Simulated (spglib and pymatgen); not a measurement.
```
TiBe12
1.0
    4.22879     0.00000     0.00000
   -2.11440     3.66224     0.00000
    0.00000     0.00000     7.32915
Ti Be
1 12
Direct
  0.00000   0.00000   0.00000
  0.66667   0.33333   0.00000
  0.33333   0.66667   0.00000
  0.66667   0.33333   0.50000
  0.33333   0.66667   0.50000
  0.00000   0.00000   0.34749
  0.00000   0.00000   0.65251
  0.00000   0.50000   0.24056
  0.00000   0.50000   0.75944
  0.50000   0.00000   0.24056
  0.50000   0.00000   0.75944
  0.50000   0.50000   0.24056
  0.50000   0.50000   0.75944
```

Problem. Compute the reciprocal basis b1, b2, b3 (a_i·b_j = 2π δ_ij).

Solution. rows in 1/Å:
```
1.4858  0.8578  0.0000
0.0000  1.7157  0.0000
0.0000  0.0000  0.8573
```

Zone volume 2.185 Å⁻³.

Problem. Reduce the Γ-centred 12×12×6 Monkhorst–Pack mesh by symmetry and time reversal: how many points are left?

Solution. 76 of 864.

Coordinates from mp-11280 of the Materials Project (computed, not measured). (spglib and pymatgen; tolerance 0.01 Å.)
